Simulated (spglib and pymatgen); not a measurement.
Space group Pnma (No. 62); a = 22.9475 Å, b = 4.1792 Å, c = 12.4782 Å, α = β = γ = 90.00°

```tsv
atom	site	symmetry	x	y	z
Cs	4c	.m.	0.2132	0.7500	0.4900
Bi	4c	.m.	0.3780	0.2500	0.3042
Bi	4c	.m.	0.0736	0.2500	0.0931
Bi	4c	.m.	0.0241	0.7500	0.3637
Se	4c	.m.	0.1966	0.2500	0.7480
Se	4c	.m.	0.0190	0.2500	0.8605
Se	4c	.m.	0.1103	0.2500	0.3056
Se	4c	.m.	0.4382	0.2500	0.0843
Se	4c	.m.	0.1535	0.7500	0.0268
```

List all atoms of the conventional cell.

36 atoms, in fractional coordinates:

| atom | x | y | z |
|---|---|---|---|
| Cs | 0.2132 | 0.7500 | 0.4900 |
| Cs | 0.2868 | 0.2500 | 0.9900 |
| Cs | 0.7132 | 0.7500 | 0.0100 |
| Cs | 0.7868 | 0.2500 | 0.5100 |
| Bi | 0.1220 | 0.7500 | 0.8042 |
| Bi | 0.3780 | 0.2500 | 0.3042 |
| Bi | 0.6220 | 0.7500 | 0.6958 |
| Bi | 0.8780 | 0.2500 | 0.1958 |
| Bi | 0.0736 | 0.2500 | 0.0931 |
| Bi | 0.4264 | 0.7500 | 0.5931 |
| Bi | 0.5736 | 0.2500 | 0.4069 |
| Bi | 0.9264 | 0.7500 | 0.9069 |
| Bi | 0.0241 | 0.7500 | 0.3637 |
| Bi | 0.4759 | 0.2500 | 0.8637 |
| Bi | 0.5241 | 0.7500 | 0.1363 |
| Bi | 0.9759 | 0.2500 | 0.6363 |
| Se | 0.1966 | 0.2500 | 0.7480 |
| Se | 0.3034 | 0.7500 | 0.2480 |
| Se | 0.6966 | 0.2500 | 0.7520 |
| Se | 0.8034 | 0.7500 | 0.2520 |
| Se | 0.0190 | 0.2500 | 0.8605 |
| Se | 0.4810 | 0.7500 | 0.3605 |
| Se | 0.5190 | 0.2500 | 0.6395 |
| Se | 0.9810 | 0.7500 | 0.1395 |
| Se | 0.1103 | 0.2500 | 0.3056 |
| Se | 0.3897 | 0.7500 | 0.8056 |
| Se | 0.6103 | 0.2500 | 0.1944 |
| Se | 0.8897 | 0.7500 | 0.6944 |
| Se | 0.0618 | 0.7500 | 0.5843 |
| Se | 0.4382 | 0.2500 | 0.0843 |
| Se | 0.5618 | 0.7500 | 0.9157 |
| Se | 0.9382 | 0.2500 | 0.4157 |
| Se | 0.1535 | 0.7500 | 0.0268 |
| Se | 0.3465 | 0.2500 | 0.5268 |
| Se | 0.6535 | 0.7500 | 0.4732 |
| Se | 0.8465 | 0.2500 | 0.9732 |

Coordinates from mp-567928 of the Materials Project (computed, not measured). (spglib and pymatgen; tolerance 0.01 Å.)
